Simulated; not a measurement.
A self-consistent single point of BaF₂ (I4mm, 3 atoms in the cell) with the unnamed code.

Method: PBE, PAW files (plane waves; the unnamed code).

```xyz
3
Lattice="0.0000 3.0907 3.0907 3.0907 0.0000 3.0907 3.0907 3.0907 0.0000" Properties=species:S:1:pos:R:3 pbc="T T T"
Ba     0.0000     0.0000     0.0500
F      1.5454     1.5454     1.5454
F      4.6361     4.6361     4.6361
```

Reference input (self-consistent single point, DFT, PBE, plane waves, PAW files): basis.ecutwfc = 30.9 Ry; kpoints.mp_grid.grid = 7 7 7; hamiltonian.xc = pbe; hamiltonian.pseudopotentials = {kind: paw} (the program's default PAW files); scf.occupations.method = fermi_dirac; scf.occupations.width = 0.0007 Ry. This run's input differs from it in these lines:

Input for the unnamed code:
```diff
@@ -13,3 +13,3 @@
 kpoints:
-  mp_grid: { grid: [7, 7, 7] }
+  mp_grid: { grid: [3, 3, 3] }
 hamiltonian:
```

Log, with long lists cut:

```
SCF iter   1: F=—  HF=-7575.392234 eV  |F-HF|=—  |Δ(HF+E_count)|=         —  Δρ=1.42e-1  dr2=1.06e1  ethr=3.10e-3  ⟨swp⟩=9.5  Hψ=729  notcnv=0
all-band conjugate gradients solve this SCF's bands
preconditioner: auto → none
SCF iter   2: F=—  HF=-7572.584989 eV  |F-HF|=—  |Δ(HF+E_count)|=    2.81e0  Δρ=3.02e-2  dr2=3.37e-1  ethr=3.10e-3  ⟨swp⟩=4.2  Hψ=308  notcnv=0
SCF iter   3: F=—  HF=-7572.539585 eV  |F-HF|=—  |Δ(HF+E_count)|=   4.54e-2  Δρ=7.88e-3  dr2=3.73e-2  ethr=1.41e-3  ⟨swp⟩=2.0  Hψ=153  notcnv=0
SCF iter   4: F=—  HF=-7572.558806 eV  |F-HF|=—  |Δ(HF+E_count)|=   1.92e-2  Δρ=1.24e-3  dr2=9.01e-4  ethr=1.56e-4  ⟨swp⟩=3.7  Hψ=200  notcnv=0
SCF iter   5: F=—  HF=-7572.559862 eV  |F-HF|=—  |Δ(HF+E_count)|=   1.06e-3  Δρ=1.45e-4  dr2=1.43e-5  ethr=3.75e-6  ⟨swp⟩=4.3  Hψ=260  notcnv=0
SCF iter   6: F=—  HF=-7572.559935 eV  |F-HF|=—  |Δ(HF+E_count)|=   7.32e-5  Δρ=2.47e-5  dr2=3.47e-7  ethr=5.96e-8  ⟨swp⟩=2.2  Hψ=168  notcnv=0
SCF iter   7: F=-7572.559935 eV  HF=-7572.559935 eV  |F-HF|=7.48e-9  |Δ(HF+E_count)|=   8.42e-8  Δρ=5.13e-6  dr2=1.39e-8  ethr=4.17e-10  ⟨swp⟩=6.2  Hψ=518  notcnv=0
SCF 1 converged in 7 iterations: F = -7572.559935 eV  dr2 = 1.39e-8
Free energy (F): -7572.559935 eV
Internal energy: -7572.559935 eV  (E = F + TS)
E sigma→0 (E₀):  -7572.559935 eV
Fermi energy:    6.629138 eV
--- Forces (eV/Å), atoms counted from 1 ---
  atom   1  Ba    -0.00000000     0.00000000    -0.17460578
  atom   2  F     -0.00000000    -0.00000000     0.08728852
  atom   3  F      0.00000000     0.00000000     0.08728852
--- Stress (GPa, compression-positive) ---
        1.884413       0.000000       0.000000
        0.000000       1.884413       0.000000
        0.000000       0.000000       1.853461
  P = ⅓ Tr σ = 1.8741 GPa (18.741 kbar)
  The stress holds the Pulay correction. Without it, at fixed plane waves, as pw.x and ABINIT print it: P = 1.6091 GPa
```

The run converged in 7 iterations. Against the reference run the free energy is nearly the same (within 1 meV/atom), the pressure stays at 1.87 GPa, the largest force stays at 0.175 eV/Å and the gap on the mesh goes from 6.890 to 6.946 eV.

The starting cell has typed, rounded lattice constants, without a prior relaxation at this level. Its lattice was rescaled by up to half a per cent. One atom was moved a little off its site on purpose. The unnamed code's pressure includes its estimate of the finite-basis (Pulay) stress. Another mesh or the band path of this cell gives a smaller gap, so this value is not converged in the mesh.
